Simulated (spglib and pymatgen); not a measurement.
Space group R-3, hexagonal axes (No. 148); a = 5.217 Å, b = 5.217 Å, c = 13.334 Å, α = 90.00°, β = 90.00°, γ = 120.00°

```tsv
atom	site	symmetry	x	y	z
Mg	3b	-3.	0.0000	0.0000	0.5000
Ti	3a	-3.	0.0000	0.0000	0.0000
F	18f	1	0.0763	0.3235	0.0812
```

In the conventional cell, repeated periodically, the Ti atom at (0.0000, 0.0000, 0.0000) of the first cell is removed; no atom relaxes.

### Question
Give the symmetry of the changed crystal and its independent sites.

### Answer
Trigonal, point group -3 (order 6, from 6), Pearson symbol hP23. Sites in one of the equivalent settings:

Space group P-3 (No. 147); a = b = 5.2166 Å, c = 13.3335 Å, α = β = 90.00°, γ = 120.00°

```json
[
 {"atom": "Mg", "site": "2d", "symmetry": "3..", "x": "0.3333", "y": "0.6667", "z": "0.1667"},
 {"atom": "F", "site": "6g", "symmetry": "1", "x": "0.0763", "y": "0.3235", "z": "0.0812"},
 {"atom": "F", "site": "6g", "symmetry": "1", "x": "0.5903", "y": "0.0099", "z": "0.2521"},
 {"atom": "Mg", "site": "1b", "symmetry": "-3..", "x": "0.0000", "y": "0.0000", "z": "0.5000"},
 {"atom": "Ti", "site": "2d", "symmetry": "3..", "x": "0.6667", "y": "0.3333", "z": "0.3333"},
 {"atom": "F", "site": "6g", "symmetry": "1", "x": "0.3432", "y": "0.0862", "z": "0.4146"}
]
```

Structure: Materials Project mp-1399447, relaxed with DFT. (spglib and pymatgen; tolerance 0.01 Å.)
